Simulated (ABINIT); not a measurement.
## How far to go with the SCF threshold: Si (R-3m, 2 atoms in the cell)

```xyz
2
Lattice="0.0000 2.7074 2.7074 2.7074 0.0000 2.7074 2.7074 2.7074 0.0000" Properties=species:S:1:pos:R:3 pbc="T T T"
Si     0.0289     0.0289     0.0289
Si     1.3537     1.3537     1.3537
```

Method: PBEsol, PAW (JTH v2.0 PBE PAW, files made for PBE) (plane waves; ABINIT).

Base settings: pseudos = [Si.GGA_PBE-JTH.xml]; ecut = 544 eV; pawecutdg = 1088 eV; pawxcdev = 0; ixc = -116133; occopt = 3; tsmear = 0.01 eV; ngkpt = 4 4 4; nshiftk = 1; shiftk = 0 0 0.

In this ladder: tolvrs = default.

The mesh stays at the base's, so the ladder's end is converged at best in this setting alone.

Only quantities that move along the ladder and can be compared are tabulated.

The count of work is k-points × plane waves × bands × iterations; it is no time. 

The starting cell has typed, rounded lattice constants, without a prior relaxation at this level. Its lattice was rescaled by up to half a per cent. One atom was moved a little off its site on purpose. The potentials were made for another functional than the one used.

Steps (toldfe): 0.0037 Ha; 0.00037 Ha; 3.7e-05 Ha; 3.7e-06 Ha; 3.7e-07 Ha; 3.7e-08 Ha; 3.7e-09 Ha; 3.7e-10 Ha; 3.7e-12 Ha; 3.7e-14 Ha.

Q: What is the coarsest toldfe that holds the pressure within 0.2 GPa of the last step, with all finer ones?

A: 0.00037 Ha, at 0.20 of the last step's count of work; the step before is off by 0.60 GPa.

| toldfe | pressure (GPa) | count of work / last |
|---|---|---|
| 0.0037 Ha | 1.16 | 0.16 |
| 0.00037 Ha | 1.81 | 0.20 |
| 3.7e-05 Ha | 1.75 | 0.24 |
| 3.7e-06 Ha | 1.76 | 0.28 |
| 3.7e-07 Ha | 1.76 | 0.28 |
| 3.7e-08 Ha | 1.77 | 0.40 |
| 3.7e-09 Ha | 1.77 | 0.44 |
| 3.7e-10 Ha | 1.77 | 0.52 |
| 3.7e-12 Ha | 1.77 | 0.68 |
| 3.7e-14 Ha | 1.77 | 1.0 |
